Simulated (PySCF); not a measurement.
Gas-phase reaction: 4 Ga(CH₃)₂NH₂ + 4 C₂H₆ ⇌ 4 Ga(CH₃)₃.NH₃ + C₄H₈ (isobutene)

Computed with PySCF and rigid-rotor harmonic-oscillator thermochemistry at 1 bar. † marks an energy on the PBE0/def2-TZVP geometry and frequencies; other levels use their own. MP2 and CCSD(T) freeze the core. All species are closed-shell singlets. B3LYP is the form with VWN-RPA correlation. Ga: all electrons, no relativistic terms. Adducts (Ga(CH₃)₃.NH₃) have no counterpoise correction, and HF, PBE, BLYP, B3LYP and PBE0 lack dispersion. Methyl groups turn as free rotors in Ga(CH₃)₂NH₂. Ga(CH₃)₂NH₂: computed as isolated molecules; such fragments, hydroxides, amides, oligomers or adducts are transient or little studied in the gas. MP2 isn't extrapolated to the basis-set limit; its ΔH°(298 K) is 11.9 kJ in def2-SVP and 1.2 kJ in def2-TZVPP. CCSD(T) isn't extrapolated to the basis-set limit. The harmonic model lacks anharmonicity and excited electronic states, which grow with temperature; levels with a mode under 35 cm⁻¹ are left out. Internal rotation in C₂H₆, C₄H₈ (isobutene) is treated as a harmonic vibration of one conformer, which makes the entropy rough. Soft modes under 120 cm⁻¹ make the harmonic entropy rough for Ga(CH₃)₃.NH₃.

```csv
level,"ΔE electronic, kJ","ΔH°(298 K), kJ","ΔS°(298 K), J/K","ΔG°(1200 K), kJ"
B3LYP/def2-TZVP†,90,108,-347,452
BLYP/def2-TZVP†,112,130,-347,474
CCSD(T)/def2-SVP†,-7,11,-347,355
MP2/def2-SVP†,-6,12,-347,356
PBE/def2-SVP,23,41,-350,388
ωB97X-V/def2-TZVP†,24,41,-347,385
```
ΔH° is lowest at CCSD(T)/def2-SVP† and highest at BLYP/def2-TZVP†. No reference value is set beside these.
